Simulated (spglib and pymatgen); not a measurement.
A powder of KBaLiZnF₆ is cubic.

Simulated powder pattern, Co Kα, λ = 1.79026 Å (kinematic, ideal powder, no thermal factors, no anomalous dispersion; the 18 strongest lines at most, above 1 %, up to 2θ = 90°):

```json
[
 {"2θ (°)": "21.76", "I/Imax (%)": "65"},
 {"2θ (°)": "25.18", "I/Imax (%)": "8.3"},
 {"2θ (°)": "35.91", "I/Imax (%)": "100"},
 {"2θ (°)": "42.39", "I/Imax (%)": "37"},
 {"2θ (°)": "44.37", "I/Imax (%)": "38"},
 {"2θ (°)": "51.70", "I/Imax (%)": "53"},
 {"2θ (°)": "56.73", "I/Imax (%)": "16"},
 {"2θ (°)": "58.35", "I/Imax (%)": "3.8"},
 {"2θ (°)": "64.55", "I/Imax (%)": "38"},
 {"2θ (°)": "69.00", "I/Imax (%)": "12"},
 {"2θ (°)": "76.14", "I/Imax (%)": "31"},
 {"2θ (°)": "80.31", "I/Imax (%)": "13"},
 {"2θ (°)": "81.69", "I/Imax (%)": "2.2"},
 {"2θ (°)": "87.16", "I/Imax (%)": "18"}
]
```

Problem. What lattice and cell parameters give these lines?

Solution. With 1/d² = (h² + k² + l²)/a², the values of sin²θ stand in the ratios 3 : 4 : 8 : 11 : 12 : 16 : 19 : 20 : 24 : 27 : 32 : 35 : 36 : 40. Centring F, a = 8.2122 Å, b = 8.2122 Å, c = 8.2122 Å, α = 90.00°, β = 90.00°, γ = 90.00°. Lines: 21.76° (111), 25.18° (200), 35.91° (220), 42.39° (311), 44.37° (222), 51.70° (400), 56.73° (331), 58.35° (420), 64.55° (422), 69.00° (511)+(333), 76.14° (440), 80.31° (531), 81.69° (442)+(600), 87.16° (620). The structure behind the pattern has space group F-43m (No. 216); the lines alone need not fix it.

Structure: Materials Project mp-1223441, relaxed with DFT. Analysis: spglib and pymatgen, 0.01 Å.
